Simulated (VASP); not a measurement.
# A VASP study of La2CdAu2 (PBEsol + D3(BJ)): structure first, properties next, part 4 of 5

What structure and properties does PBEsol + D3(BJ) give La2CdAu2, and how near are they to the measured ones? The start is a computed cell from the Materials Project.

VASP 6.6.1; PBEsol with D3(BJ); plane waves and PAW (La, Cd, Au).

Still holding for the runs below: The k-mesh is coarse for a metal.

So far. Step 4 (Single point with fields (PBEsol + D3(BJ))): In this run the pressure is -0.05 GPa, small enough to go on. Step 5 (Band structure (PBEsol + D3(BJ))): There is no gap at this level. The relaxed cell has a = 7.985, c = 3.826 Å (conventional setting).

### Step 6. Total and projected DOS (PBEsol + D3(BJ))

A density of states needs more k-points than a total energy; ISMEAR = -5 takes tetrahedra, and LORBIT projects the states on the PAW spheres. The mesh is finer than in the run before.

File INCAR:

```
SYSTEM = La2CdAu2
PREC = Accurate
ENCUT = 400
EDIFF = 1E-06
NELM = 100
ISMEAR = -5
SIGMA = 0.2
LREAL = .FALSE.
ALGO = Normal
GGA = PS
IVDW = 12
NBANDS = 83
LASPH = .TRUE.
LORBIT = 11
LWAVE = .FALSE.
LCHARG = .FALSE.
KPAR = 8
NEDOS = 2001
```

File POSCAR:

```
La2CdAu2
1.0
    7.9850284105      0.0000000000      0.0000000000
    0.0000000000      7.9850284105      0.0000000000
    0.0000000000      0.0000000000      3.8261864053
La Cd Au
4 2 4
Direct
    0.6735483012      0.1735483012      0.5000000000
    0.3264516988      0.8264516988      0.5000000000
    0.1735483012      0.3264516988      0.5000000000
    0.8264516988      0.6735483012      0.5000000000
    0.0000000000      0.0000000000      0.0000000000
    0.5000000000      0.5000000000      0.0000000000
    0.1273861330      0.6273861330      0.0000000000
    0.8726138670      0.3726138670      0.0000000000
    0.6273861330      0.8726138670      0.0000000000
    0.3726138670      0.1273861330      0.0000000000
```

File KPOINTS:

```
Automatic mesh
0
Gamma
4 4 9
0 0 0
```

Potentials, in the order of the species: La, Cd and Au (PBE family, release 64).

Launch:

```console
$ mpirun -np 8 vasp_std
```

Output:

```text
[banner, memory and clock lines left out]
running    8 mpi-ranks, on    1 nodes
 distrk:  each k-point on    1 cores,    8 groups
 distr:  one band on    1 cores,    1 groups

 POSCAR found type information on POSCAR LaCdAu
 POSCAR found :  3 types and      10 ions
|                                                                             |
|           W    W    AA    RRRRR   N    N  II  N    N   GGGG   !!!           |
|           W    W   A  A   R    R  NN   N  II  NN   N  G    G  !!!           |
|           W    W  A    A  R    R  N N  N  II  N N  N  G       !!!           |
|           W WW W  AAAAAA  RRRRR   N  N N  II  N  N N  G  GGG   !            |
|           WW  WW  A    A  R   R   N   NN  II  N   NN  G    G                |
|           W    W  A    A  R    R  N    N  II  N    N   GGGG   !!!           |
|                                                                             |
|     For optimal performance we recommend to set                             |
|       NCORE = 2 up to number-of-cores-per-socket                            |
|     NCORE specifies how many cores store one orbital (NPAR=cpu/NCORE).      |
|     This setting can greatly improve the performance of VASP for DFT.       |
|     The default, NCORE=1 might be grossly inefficient on modern             |
|     multi-core architectures or massively parallel machines. Do your        |
|     Unfortunately you need to use the default for GW and RPA                |
|     calculations (for HF NCORE is supported but not extensively tested      |
|     yet).                                                                   |
|                                                                             |

 [... a notice as in an earlier step ...]

 LDA part: xc-table for (Slater+PW92), standard interpolation
 POSCAR, INCAR and KPOINTS ok, starting setup
 FFT: planning ... GRIDC
 FFT: planning ... GRID_SOFT
 FFT: planning ... GRID
 WAVECAR not read
 entering main loop
       N       E                     dE             d eps       ncg     rms          rms(c)
DAV:   1     0.123869931263E+04    0.12387E+04   -0.33773E+04  5243   0.165E+03
DAV:   2     0.286718818457E+03   -0.95198E+03   -0.82061E+03  5572   0.370E+02
DAV:   3     0.288098085957E+02   -0.25791E+03   -0.21637E+03  5196   0.193E+02
DAV:   4    -0.442075995457E+02   -0.73017E+02   -0.65981E+02  8350   0.813E+01
DAV:   5    -0.517656254823E+02   -0.75580E+01   -0.72856E+01  9250   0.345E+01    0.169E+01
DAV:   6    -0.469518058676E+02    0.48138E+01   -0.57965E+01  8708   0.309E+01    0.968E+00
DAV:   7    -0.466378362537E+02    0.31397E+00   -0.67961E+00  9096   0.146E+01    0.466E+00
DAV:   8    -0.465687013393E+02    0.69135E-01   -0.11720E+00  8872   0.432E+00    0.144E+00
DAV:   9    -0.465473853874E+02    0.21316E-01   -0.19693E-01  9384   0.243E+00    0.524E-01
DAV:  10    -0.465480732023E+02   -0.68781E-03   -0.17627E-02  9312   0.667E-01    0.165E-01
DAV:  11    -0.465478473887E+02    0.22581E-03   -0.33682E-03  9432   0.303E-01    0.513E-02
DAV:  12    -0.465478452408E+02    0.21479E-05   -0.36407E-04  9280   0.962E-02    0.193E-02
DAV:  13    -0.465477751011E+02    0.70140E-04   -0.67575E-05  9336   0.404E-02    0.638E-03
DAV:  14    -0.465478416766E+02   -0.66576E-04   -0.11333E-05  7992   0.156E-02    0.522E-03
DAV:  15    -0.465478392179E+02    0.24587E-05   -0.28213E-06  5800   0.899E-03    0.387E-03
DAV:  16    -0.465477870047E+02    0.52213E-04   -0.27325E-06  6136   0.882E-03    0.308E-03
DAV:  17    -0.465478402273E+02   -0.53223E-04   -0.71927E-07  4704   0.677E-03    0.150E-03
DAV:  18    -0.465478378443E+02    0.23830E-05   -0.47727E-07  4368   0.555E-03    0.970E-04
DAV:  19    -0.465477866178E+02    0.51227E-04   -0.33641E-07  4304   0.521E-03    0.218E-03
DAV:  20    -0.465478374949E+02   -0.50877E-04   -0.25530E-07  4224   0.406E-03    0.851E-04
DAV:  21    -0.465477875368E+02    0.49958E-04   -0.19861E-07  4224   0.404E-03    0.203E-03
DAV:  22    -0.465478378560E+02   -0.50319E-04   -0.17771E-07  4200   0.326E-03    0.831E-04
DAV:  23    -0.465477877956E+02    0.50060E-04   -0.15467E-07  4056   0.350E-03    0.196E-03
DAV:  24    -0.465478379398E+02   -0.50144E-04   -0.13791E-07  3984   0.290E-03    0.825E-04
DAV:  25    -0.465477878986E+02    0.50041E-04   -0.12441E-07  3880   0.311E-03    0.194E-03
DAV:  26    -0.465478378939E+02   -0.49995E-04   -0.11172E-07  3696   0.263E-03    0.811E-04
DAV:  27    -0.465477879501E+02    0.49944E-04   -0.10088E-07  3648   0.277E-03    0.194E-03
DAV:  28    -0.465478378596E+02   -0.49910E-04   -0.91662E-08  3528   0.238E-03    0.805E-04
DAV:  29    -0.465477879690E+02    0.49891E-04   -0.82876E-08  3496   0.250E-03    0.193E-03
DAV:  30    -0.465478378423E+02   -0.49873E-04   -0.75783E-08  3480   0.217E-03    0.802E-04
DAV:  31    -0.465477879831E+02    0.49859E-04   -0.68718E-08  3480   0.227E-03    0.193E-03
DAV:  32    -0.465478378345E+02   -0.49851E-04   -0.62950E-08  3480   0.198E-03    0.800E-04
DAV:  33    -0.465477879963E+02    0.49838E-04   -0.57242E-08  3480   0.206E-03    0.193E-03
DAV:  34    -0.465478378331E+02   -0.49837E-04   -0.52485E-08  3480   0.181E-03    0.800E-04
DAV:  35    -0.465477880086E+02    0.49824E-04   -0.47809E-08  3480   0.187E-03    0.193E-03
DAV:  36    -0.465478378333E+02   -0.49825E-04   -0.43960E-08  3432   0.165E-03    0.800E-04
DAV:  37    -0.465477880204E+02    0.49813E-04   -0.40103E-08  3432   0.171E-03    0.192E-03
DAV:  38    -0.465478378351E+02   -0.49815E-04   -0.36967E-08  3360   0.151E-03    0.801E-04
DAV:  39    -0.465477880309E+02    0.49804E-04   -0.33760E-08  3288   0.156E-03    0.192E-03
DAV:  40    -0.465478378393E+02   -0.49808E-04   -0.31180E-08  3240   0.139E-03    0.802E-04
DAV:  41    -0.465478377635E+02    0.75843E-07   -0.28528E-08  3192   0.142E-03
   1 F= -.52017812E+02 E0= -.52017812E+02  d E =0.000000E+00
|                                                                             |
|           W    W    AA    RRRRR   N    N  II  N    N   GGGG   !!!           |
|           W    W   A  A   R    R  NN   N  II  NN   N  G    G  !!!           |
|           W    W  A    A  R    R  N N  N  II  N N  N  G       !!!           |
|           W WW W  AAAAAA  RRRRR   N  N N  II  N  N N  G  GGG   !            |
|           WW  WW  A    A  R   R   N   NN  II  N   NN  G    G                |
|           W    W  A    A  R    R  N    N  II  N    N   GGGG   !!!           |
|                                                                             |
|     Tetrahedron method does not include variations of the Fermi             |
|     occupations, so forces and stress will be inaccurate. We suggest        |
|     using a different smearing scheme ISMEAR = 1 or 2 for metals in         |
|     relaxations.                                                            |
|                                                                             |
```

It took 2.2 min on 8 MPI ranks of Intel Xeon 6975P-C (Granite Rapids), shared host; peak memory 4.6 GiB; 14 min of CPU time.

OUTCAR, selected parts (step 6):

```text
   k-points           NKPTS =     30   k-points in BZ     NKDIM =     30   number of bands    NBANDS=     83

   NELECT =     112.0000    total number of electrons

 E-fermi :   8.0468

 k-point     1 :       0.0000    0.0000    0.0000
  band No.  band energies     occupation
    ...
     51       5.1399      2.00000
     52       5.9039      2.00000
     53       7.0443      2.00000
     54       7.0443      2.00000
     55       7.1180      2.30076
     56       8.3163      0.00000
     57       8.8205      0.00000
     58       8.8349      0.00000
     59       9.1257      0.00000
     60       9.1447      0.00000
    ...

 Edisp (eV)   -5.46997

  Total      -0.20533    -0.20533     0.55913     0.00000     0.00000     0.00000
  in kB      -1.34851    -1.34851     3.67203     0.00000     0.00000     0.00000
  external pressure =        0.33 kB  Pullay stress =        0.00 kB

 POSITION                                       TOTAL-FORCE (eV/Angst)
 -----------------------------------------------------------------------------------
      5.37830      1.38579      1.91309        -0.058272     -0.058272      0.000000
      2.60673      6.59924      1.91309         0.058272      0.058272      0.000000
      1.38579      2.60673      1.91309        -0.058272      0.058272     -0.000000
      6.59924      5.37830      1.91309         0.058272     -0.058272      0.000000
      0.00000      0.00000      0.00000         0.000000     -0.000000      0.000000
      3.99251      3.99251      0.00000         0.000000     -0.000000      0.000000
      1.01718      5.00970      0.00000         0.007794      0.007794      0.000000
      6.96785      2.97533      0.00000        -0.007794     -0.007794     -0.000000
      5.00970      6.96785      0.00000         0.007794     -0.007794     -0.000000
      2.97533      1.01718      0.00000        -0.007794      0.007794      0.000000
 -----------------------------------------------------------------------------------
    total drift:                               -0.000000     -0.000000      0.000000

  FREE ENERGIE OF THE ION-ELECTRON SYSTEM (eV)
  ---------------------------------------------------
  free  energy   TOTEN  =       -52.0178117838 eV

  energy  without entropy=      -52.0178117838  energy(sigma->0) =      -52.01781178

[... 7 parts as in an earlier step ...]

[... 9 further parts left out ...]
```

With tetrahedra the forces and stress of a metal are not exact derivatives of the energy.

Numbers from this step:

```
SCF cycles             : 41
irreducible k-points   : 30
free energy (TOTEN)    : -52.0178 eV
Fermi energy           : 8.047 eV
pressure               : 0.03250 GPa
DOS at the Fermi level : 9.240 states/eV/cell
```

The density of states has structure finer than the step of the table below, so its rows give means over 0.5 eV, whole bins alone (the curve runs from -12.0 to 1.40 eV). Peaks (eV: height): total -8.39: 133, -4.99: 47.4, -4.64: 47.0, 1.05: 18.2; Au d -5.75: 19.0, -5.58: 20.8, -4.99: 38.2, -4.64: 39.9; La d -4.99: 1.04, -0.65: 2.39, -0.06: 2.06, 1.05: 6.00; Au p -3.47: 0.296, -0.65: 1.40, -0.06: 1.17, 0.99: 1.20; Au s -6.28: 2.17, -4.76: 0.975, -4.05: 2.03, -3.47: 1.79.

States under -12.0 eV and over 1.4 eV are left out. Density of states against energy, zero at the Fermi level; means over each step; values in states/eV/cell:

| energy (eV) | total | Au d | La d | Au p | Au s | La f | Cd d |
| --- | --- | --- | --- | --- | --- | --- | --- |
| -9.0 | 0 | 0 | 0 | 0 | 0 | 0 | 0 |
| -8.5 | 39.9 | 0.265 | 0.0551 | 0.0263 | 0.0736 | 0.0109 | 36.9 |
| -8.0 | 0.176 | 0.00142 | 1.9e-4 | 2.6e-4 | 2.8e-4 | 2.2e-5 | 0.164 |
| -7.5 | 0 | 0 | 0 | 0 | 0 | 0 | 0 |
| -7.0 | 0.185 | 0.0219 | 0.00152 | 0.00114 | 0.0501 | 3.2e-5 | 0.00293 |
| -6.5 | 3.37 | 1.51 | 0.103 | 0.0353 | 0.585 | 0.00854 | 0.0305 |
| -6.0 | 9.84 | 6.26 | 0.334 | 0.0685 | 0.631 | 0.0354 | 0.0596 |
| -5.5 | 20.8 | 14.8 | 0.597 | 0.0700 | 0.436 | 0.0942 | 0.154 |
| -5.0 | 30.0 | 23.5 | 0.590 | 0.0699 | 0.594 | 0.157 | 0.192 |
| -4.5 | 20.7 | 16.8 | 0.256 | 0.0537 | 0.609 | 0.136 | 0.153 |
| -4.0 | 4.46 | 1.72 | 0.203 | 0.0592 | 0.899 | 0.0309 | 0.0590 |
| -3.5 | 6.67 | 2.12 | 0.375 | 0.184 | 1.07 | 0.0523 | 0.0422 |
| -3.0 | 1.18 | 0.243 | 0.0933 | 0.0459 | 0.155 | 0.0120 | 0.00984 |
| -2.5 | 4.53 | 0.719 | 0.413 | 0.173 | 0.682 | 0.0663 | 0.0629 |
| -2.0 | 2.45 | 0.224 | 0.284 | 0.154 | 0.244 | 0.0397 | 0.0231 |
| -1.5 | 0.951 | 0.0620 | 0.129 | 0.0931 | 0.0457 | 0.0199 | 0.00573 |
| -1.0 | 4.38 | 0.246 | 0.727 | 0.484 | 0.0671 | 0.0987 | 0.0254 |
| -0.5 | 7.00 | 0.346 | 1.37 | 0.769 | 0.0914 | 0.246 | 0.0413 |
| 0.0 | 7.73 | 0.330 | 1.61 | 0.866 | 0.0779 | 0.436 | 0.0577 |
| 0.5 | 7.32 | 0.398 | 1.66 | 0.718 | 0.0683 | 0.626 | 0.0712 |
| 1.0 | 10.4 | 0.828 | 2.86 | 0.957 | 0.0551 | 1.37 | 0.0678 |

Force by atom:

| atom | x (eV/Å) | y (eV/Å) | z (eV/Å) | size |
| --- | --- | --- | --- | --- |
| La1 | -0.0583 | -0.0583 | 0.0000 | 0.0824 |
| La2 | 0.0583 | 0.0583 | 0.0000 | 0.0824 |
| La3 | -0.0583 | 0.0583 | 0.0000 | 0.0824 |
| La4 | 0.0583 | -0.0583 | 0.0000 | 0.0824 |
| Cd5 | 0.0000 | 0.0000 | 0.0000 | 0.0000 |
| Cd6 | 0.0000 | 0.0000 | 0.0000 | 0.0000 |
| Au7 | 0.0078 | 0.0078 | 0.0000 | 0.0110 |
| Au8 | -0.0078 | -0.0078 | 0.0000 | 0.0110 |
| Au9 | 0.0078 | -0.0078 | 0.0000 | 0.0110 |
| Au10 | -0.0078 | 0.0078 | 0.0000 | 0.0110 |

The finer mesh and the other smearing move the Fermi level by -0.01 eV from the 3×3×6 run, a small shift, which tests the Fermi level alone. Of the states within 0.3 eV of the Fermi level, the largest shares in the PAW spheres are La d 21 %, Au p 11 % and La f 6 %. The rest lies in smaller channels or between the spheres.

(Part 4 of 5 ends here.)

[Lines on the potential files, build, host, timing and source positions are cut from VASP's logs without a mark.]

[Logs are printed without paths, hosts, clocks, repeated set-up lines and the standing remarks that a program may print on its own settings, such as how far it seeks lower states.]

[Hosts, paths, dates, database ids (printed as entryN), source tags and the programs' standing remarks are cut or masked in the printed files.]

[A measured line is paired with the nearest computed mode of its activity, which favours agreement.]

[In band tables of VASP the shares of atoms and orbitals are scaled to a sum of 1 inside the atoms' spheres.]
